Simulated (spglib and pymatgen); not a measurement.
**K$_{3}$Mg$_{2}$Cl$_{7}$ structure problem**

This cell was written in a non-standard basis with a shifted origin.

```
CELL_PARAMETERS angstrom
     -2.47590     2.47590    12.68156
      2.47590     2.47590   -12.68156
      0.00000     4.95181   -25.36312
ATOMIC_POSITIONS crystal
  Cl 0.71824 0.30409 0.01428
  Cl 0.12245 0.70830 0.11007
  Cl 0.31882 0.90467 0.91370
  Cl 0.02666 0.61251 0.70586
  Cl 0.92608 0.51193 0.30644
  Cl 0.21824 0.80409 0.51428
  Cl 0.52666 0.11251 0.20586
  K  0.62245 0.20830 0.61007
  K  0.80446 0.39031 0.42806
  K  0.44044 0.02629 0.79208
  Mg 0.22178 0.80763 0.01074
  Mg 0.02312 0.60897 0.20940
```

Problem. What is the symmetry of this crystal? Give space group, standard cell and sites.

Solution. Tetragonal, point group 4/mmm, Pearson symbol tI24; the primitive cell holds 12 atoms. Sites, in one of the equivalent choices of origin:

Space group I4/mmm (No. 139); a = 4.952 Å, b = 4.952 Å, c = 25.363 Å, α = 90.00°, β = 90.00°, γ = 90.00°

| atom | site | symmetry | x | y | z |
|---|---|---|---|---|---|
| K | 4e | 4mm | 0.0000 | 0.0000 | 0.3180 |
| K | 2b | 4/mmm | 0.0000 | 0.0000 | 0.5000 |
| Mg | 4e | 4mm | 0.0000 | 0.0000 | 0.0993 |
| Cl | 8g | 2mm. | 0.0000 | 0.5000 | 0.0958 |
| Cl | 4e | 4mm | 0.0000 | 0.0000 | 0.1964 |
| Cl | 2a | 4/mmm | 0.0000 | 0.0000 | 0.0000 |

Coordinates from mp-1211609 of the Materials Project (computed, not measured). (spglib and pymatgen; tolerance 0.01 Å.)
